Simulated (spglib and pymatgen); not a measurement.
Space group P6₂22 (No. 180); a = 4.8062 Å, b = 4.8062 Å, c = 6.5864 Å, α = 90.00°, β = 90.00°, γ = 120.00°

```csv
atom,site,symmetry,x,y,z
Nb,3d,222,0.5000,0.0000,0.5000
Si,6j,..2,0.3163,0.1582,0.1667
```

Problem. Decompose the zone-centre vibrations into irreducible representations and say which are IR or Raman active.

Solution. Point group 622, 9 atoms in the primitive cell, 27 modes. Γ = A1 + 3A2 + 3B1 + 2B2 + 5E1 + 4E2. Acoustic: A2 + E1. IR active: 2A2 + 4E1. Raman active: A1 + 4E1 + 4E2. Silent: 3B1 + 2B2. (Labels as in phonopy's character tables, standard setting.)

Problem. Can this crystal be polar, piezoelectric or chiral, and how many independent tensor components has it?

Solution. 
- Point group = 622
- Centre of inversion = no
- Chiral (Sohncke) group = yes
- Spontaneous polarisation = forbidden
- Dielectric tensor = 2 independent; non-zero ε11, ε22, ε33
- Piezoelectric tensor = 1 independent; non-zero d14, d25
- Elastic tensor = 5 independent; non-zero C11, C12, C13, C22, C23, C33, C44, C55, C66

(Cartesian frame: a along x, b in the xy plane; Voigt indices.)

The structure is the DFT-relaxed one (GGA, GGA+U or r2SCAN) of Materials Project entry mp-2478. (spglib and pymatgen; tolerance 0.01 Å.)
